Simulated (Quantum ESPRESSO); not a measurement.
Field gradients of SrCa2I6 from PBE PAW (JTH datasets; density from pw.x of a modified build of Quantum ESPRESSO, gradients reconstructed from it by a script). The input of pw.x:

```
&CONTROL
  calculation = 'scf'
  prefix = 'x'
  pseudo_dir = './pseudo'
  outdir = './out'
  tprnfor = .true.
/
&SYSTEM
  ibrav = 0
  nat = 9
  ntyp = 3
  ecutwfc = 40
  ecutrho = 160
  occupations = 'fixed'
  nbnd = 40
/
&ELECTRONS
  conv_thr = 1e-11
/
ATOMIC_SPECIES
Sr 87.620 Sr.GGA_PBE-JTH.UPF
Ca 40.078 Ca.GGA_PBE-JTH.UPF
I 126.904 I.GGA_PBE-JTH.UPF
CELL_PARAMETERS angstrom
    7.960630082217     0.000000000000     0.000000000000
   -3.980315041108     6.894107881330     0.000000000000
    0.000000000000     0.000000000000     7.330170000000
ATOMIC_POSITIONS crystal
Sr     0.000000000000     0.000000000000     0.000000000000
Ca     0.333333333333     0.666666666667     0.500000000000
Ca     0.666666666667     0.333333333333     0.500000000000
I      0.000000000000     0.653410000000     0.743470000000
I      0.000000000000     0.346590000000     0.256530000000
I      0.346590000000     0.346590000000     0.743470000000
I      0.653410000000     0.653410000000     0.256530000000
I      0.653410000000     0.000000000000     0.743470000000
I      0.346590000000     0.000000000000     0.256530000000
K_POINTS automatic
4 4 3 0 0 0
```
The geometry is a computed Materials Project entry, not a measured one. It is SrCa2I6 in P-31m; whether this form has been observed was not checked. Stability against distortions was not tested.

Vzz is the sum of three terms, each taken along its main axis: the smooth valence density, the ions (nucleus and frozen core) with the augmentation charges of all other spheres, and the all-electron minus smooth density in the atom's own sphere. The split hangs on the datasets.  Cores are frozen. Sr, I had no test against all-electron runs. Spin–orbit coupling is left out, a limit on I.

```tsv
site	smooth valence density	ions and other spheres	own sphere	Vzz (a.u.)
Sr (atom 1)	-0.001	0.001	…	…
I (atoms 4, 5, 6, 7, 8, 9)	0.084	-0.103	…	…
```

Task: What belongs in the gaps?

Result: 
- Sr (atom 1), own sphere: -0.028
- Sr (atom 1), Vzz (a.u.): -0.029
- I (atoms 4, 5, 6, 7, 8, 9), own sphere: -1.876
- I (atoms 4, 5, 6, 7, 8, 9), Vzz (a.u.): -1.894
